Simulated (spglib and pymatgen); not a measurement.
**SmNiAs: a form to analyse**

SmNiAs: hexagonal, a = 4.0581 Å, b = 4.0581 Å, c = 4.0136 Å, α = 90.00°, β = 90.00°, γ = 120.00°.

Task: Give the spacings of the planes (3 -1 -1) and (203) and the angle between them.

Result: d(3 -1 -1) = 1.261 Å, d(203) = 1.064 Å, angle between normals 72.9°; both lie in the zone [-3 -11 2].

Task: Give the spacings of the planes (-2 -1 3) and (110) and the angle between them.

Result: d(-2 -1 3) = 0.943 Å, d(110) = 2.029 Å, angle between normals 134.2°; both lie in the zone [-3 3 -1].

Task: Give the spacings of the planes (1 1 -2) and (1 3 -2) and the angle between them.

Result: d(1 1 -2) = 1.427 Å, d(1 3 -2) = 0.877 Å, angle between normals 23.3°; both lie in the zone [201].

Coordinates from mp-16734 of the Materials Project (computed, not measured). Worked out with spglib and pymatgen to 0.01 Å.
